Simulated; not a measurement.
Species: cyanogen, C2N2, net charge 0, singlet state. SMILES: N#CC#N
Geometry from a B3LYP-D3(BJ)/def2-TZVP optimisation:
```xyz
4

N      0.0000     0.0000    -1.8403
C      0.0000     0.0000    -0.6880
C      0.0000     0.0000     0.6880
N      0.0000     0.0000     1.8403
```
Charge 0, spin multiplicity 1.

Wanted: atomisation energy, in kcal/mol. Set-up: spin-orbit terms left out; UHF or UKS for open shells; LANL2DZ all-electron up to Ne; non-relativistic; 6-311+G** with 5d; atomisation electronic, to ground-state atoms; 6-31G* and kin with 6d, 5d where marked. First-principles rows: single points at B3LYP-D3(BJ) geometries. The Hartree-Fock reference of N#CC#N is unstable towards a lower, spin-broken solution.

```
level         program  atomisation energy (kcal/mol)
------------  -------  -----------------------------
HF/STO-3G     unnamed                          240.3
HF/3-21G      unnamed                          244.1
HF/LANL2DZ    unnamed                          219.7
HF/6-31G*     unnamed                          286.4
HF/6-311+G**  unnamed                          285.8
```

No value to compare with is used here. The 5 habitual levels span 219.7 (HF/LANL2DZ) to 286.4 kcal/mol (HF/6-31G*).

The sets are all those run for this method; runs whose electronic state is in doubt are left out.
